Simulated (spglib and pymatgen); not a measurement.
## LuCd2 structure problem

Space group P-3m1 (No. 164); a = 4.9198 Å, b = 4.9198 Å, c = 3.4307 Å, α = 90.00°, β = 90.00°, γ = 120.00°

```csv
atom,site,symmetry,x,y,z
Lu,1a,-3m.,0.0000,0.0000,0.0000
Cd,2d,3m.,0.3333,0.6667,0.4818
```

Task: Compute the powder pattern for Cu Kα radiation (λ = 1.54184 Å).

Result: Simulated powder pattern, Cu Kα, λ = 1.54184 Å (kinematic, ideal powder, no thermal factors, no anomalous dispersion; the 30 strongest lines at most, above 1 %, up to 2θ = 90°):

| 2θ (°) | d (Å) | I/Imax (%) | hkl |
|---|---|---|---|
| 20.85 | 4.261 | 6.4 | (1 0 -1 0) |
| 25.97 | 3.431 | 1.1 | (0001) |
| 33.54 | 2.672 | 100 | (0 1 -1 1)+(1 0 -1 1) |
| 36.53 | 2.460 | 77 | (1 1 -2 0) |
| 42.43 | 2.130 | 1.3 | (2 0 -2 0) |
| 45.37 | 1.999 | 1.1 | (1 1 -2 1) |
| 50.42 | 1.810 | 32 | (2 0 -2 1)+(0 2 -2 1) |
| 53.41 | 1.715 | 8.3 | (0002) |
| 57.20 | 1.610 | 1.2 | (2 1 -3 0) |
| 57.96 | 1.591 | 1.7 | (1 0 -1 2)+(0 1 -1 2) |
| 63.85 | 1.458 | 31 | (1 2 -3 1)+(2 1 -3 1) |
| 65.75 | 1.420 | 14 | (3 0 -3 0) |
| 66.45 | 1.407 | 25 | (1 1 -2 2) |
| 77.63 | 1.230 | 8.4 | (2 2 -4 0) |
| 82.09 | 1.174 | 1.4 | (2 1 -3 2)+(1 2 -3 2) |
| 87.26 | 1.117 | 14 | (3 1 -4 1)+(1 3 -4 1) |
| 88.53 | 1.104 | 6.6 | (0 1 -1 3)+(1 0 -1 3) |
| 89.61 | 1.094 | 12 | (3 0 -3 2)+(0 3 -3 2) |

Structure: Materials Project mp-1062310, relaxed with DFT. Worked out with spglib and pymatgen to 0.01 Å.
